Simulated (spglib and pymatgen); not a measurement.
```cif
data_CdGe2S14Sm6
_chemical_formula_sum 'Sm6 Cd1 Ge2 S14'
_space_group_name_H-M_alt 'P3'
_space_group_IT_number 143
_space_group_name_Hall 'P 3'
_cell_length_a 10.13283
_cell_length_b 10.13283
_cell_length_c 5.80642
_cell_angle_alpha 90.000
_cell_angle_beta 90.000
_cell_angle_gamma 120.000
loop_
_atom_site_label
_atom_site_type_symbol
_atom_site_symmetry_multiplicity
_atom_site_Wyckoff_symbol
_atom_site_fract_x
_atom_site_fract_y
_atom_site_fract_z
_atom_site_occupancy
Sm1 Sm 3 d 0.12820 0.35750 0.75310 1
Sm2 Sm 3 d 0.35800 0.22970 0.24910 1
Cd1 Cd 1 a 0.00000 0.00000 0.51490 1
Ge1 Ge 1 b 0.33333 0.66667 0.17010 1
Ge2 Ge 1 c 0.66667 0.33333 0.66570 1
S1 S 3 d 0.09610 0.26000 0.28430 1
S2 S 3 d 0.25710 0.16410 0.77530 1
S3 S 1 b 0.33333 0.66667 0.54770 1
S4 S 1 c 0.66667 0.33333 0.04430 1
S5 S 3 d 0.10320 0.58460 0.00950 1
S6 S 3 d 0.51850 0.10320 0.50680 1
```

### Question
List the strongest reflections for Fe Kα radiation (λ = 1.93735 Å).

### Answer
Simulated powder pattern, Fe Kα, λ = 1.93735 Å (kinematic, ideal powder, no thermal factors, no anomalous dispersion; the 30 strongest lines at most, above 1 %, up to 2θ = 90°):

```tsv
2θ (°)	d (Å)	I/Imax (%)	hkl
12.68	8.775	6.0	(1 0 -1 0)
23.08	4.842	23	(0 1 -1 1)+(1 0 -1 1)
25.51	4.388	21	(2 0 -2 0)
29.40	3.817	34	(2 -1 -1 1)+(1 1 -2 1)
32.13	3.501	100	(0 2 -2 1)+(2 0 -2 1)
33.96	3.317	24	(1 2 -3 0)+(2 1 -3 0)
38.98	2.903	16	(0002)
39.31	2.880	9.3	(3 -1 -2 1)+(2 1 -3 1)
43.53	2.612	16	(3 0 -3 1)+(0 3 -3 1)
44.96	2.533	41	(2 2 -4 0)
45.23	2.519	22	(1 1 -2 2)+(2 -1 -1 2)
46.91	2.434	35	(1 3 -4 0)+(3 1 -4 0)
47.17	2.421	39	(2 0 -2 2)+(0 2 -2 2)
51.13	2.245	31	(3 1 -4 1)+(4 -3 -1 1)
52.64	2.185	22	(1 2 -3 2)+(3 -1 -2 2)
56.33	2.052	8.0	(4 0 -4 1)+(0 4 -4 1)
60.99	1.909	11	(4 -2 -2 2)+(2 2 -4 2)
61.23	1.902	10	(5 -2 -3 1)+(5 -3 -2 1)
62.58	1.865	19	(4 -3 -1 2)+(3 1 -4 2)
64.37	1.819	20	(1 4 -5 1)+(5 -1 -4 1)
66.33	1.771	14	(2 0 -2 3)+(0 2 -2 3)
67.21	1.750	5.7	(0 4 -4 2)+(4 0 -4 2)
70.42	1.680	7.3	(0 5 -5 1)+(5 0 -5 1)
73.36	1.622	10	(6 -3 -3 1)+(3 3 -6 1)
74.81	1.595	6.4	(6 -4 -2 1)+(2 4 -6 1)
75.85	1.576	7.5	(5 1 -6 0)+(1 5 -6 0)
79.50	1.515	12	(4 -3 -1 3)+(3 1 -4 3)
87.16	1.405	6.7	(2 5 -7 0)+(5 2 -7 0)
87.56	1.400	7.0	(4 3 -7 1)+(7 -4 -3 1)
88.75	1.385	15	(5 1 -6 2)+(6 -5 -1 2)
```

Structure: Materials Project mp-1219158, relaxed with DFT. Analysis: spglib and pymatgen, 0.01 Å.
